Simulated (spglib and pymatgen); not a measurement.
Film: NaTl3F6, Fm-3m (No. 225), a = b = c = 8.7494 Å, α = β = γ = 90.00°.

Substrate: GaAs, F-43m (No. 216), a = b = c = 5.7502 Å, α = β = γ = 90.00°; face (110).

Task: How well do low-index faces of NaTl3F6 match GaAs (110)? Give a small common cell within about 3 % in length and 1 % in angle.

Result: This is not unique; one that fits is lattice matching after Zur and McGill, cells up to 250 Å², about 3 % in length and 1 % in angle, strain as put on the film; geometry alone, chemistry at the interface ignored.

| film face | film meshes | substrate meshes | area (Å²) | side 1 (Å) | side 2 (Å) | angle (°) | strain 1 (%) | strain 2 (%) |
|---|---|---|---|---|---|---|---|---|
| (001) | none | – | – | – | – | – | – | – |
| (110) | 4 | 9 | 210.4 | 12.20 | 17.25 | 90.0 | -1.4 | -1.4 |
| (111) | none | – | – | – | – | – | – | – |
| (211) | none | – | – | – | – | – | – | – |

GaAs: The structure is the DFT-relaxed one (GGA, GGA+U or r2SCAN) of Materials Project entry mp-2534.

Structure: Materials Project mp-1206562, relaxed with DFT. Worked out with spglib and pymatgen to 0.01 Å.
